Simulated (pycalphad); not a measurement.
# Phase fractions of Al-4.7Fe-16.7Mg (at.%)

All values are pycalphad results on the COST 507 light-alloy database (1999) (1 atm), not direct measurements. The database dates from 1999; later assessments differ in places, in temperatures and in the compounds included. The system is extrapolated from its subsystems; higher-order compounds may be missing. Phase fractions are per mole of atoms. Diffusion is slow at the low end, where real alloys seldom reach equilibrium.

```
T (K)  liquid  AL13FE4    fcc  ALMG_BETA
-----  ------  -------  -----  ---------
1300    1.000        -      -          -
1250    0.916    0.084      -          -
1200      ___      ___      -          -
1150    0.839    0.161      -          -
1100    0.823    0.177      -          -
1050    0.814    0.186      -          -
1000    0.808    0.192      -          -
950     0.805    0.195      -          -
900     0.803    0.197      -          -
850     0.802    0.198      -          -
800       ___    0.199    ___          -
750     0.298    0.199  0.503          -
700         -    0.199  0.602      0.199
650         -    0.199  0.530      0.271
600         -    0.200  0.481      0.320
550         -    0.200  0.446      0.354
500         -    0.200  0.421      0.379
450         -    0.200  0.403      0.397
400         -    0.200  0.390      0.410
350         -    0.200  0.381      0.419
```

Complete the blanks.


- 1200, liquid: 0.866
- 1200, AL13FE4: 0.134
- 800, liquid: 0.572
- 800, fcc: 0.230

Database names, with the compositions (at.%) that they take in these runs: AL13FE4: Al 76 Fe 24; ALMG_BETA: Al 61 Mg 39.
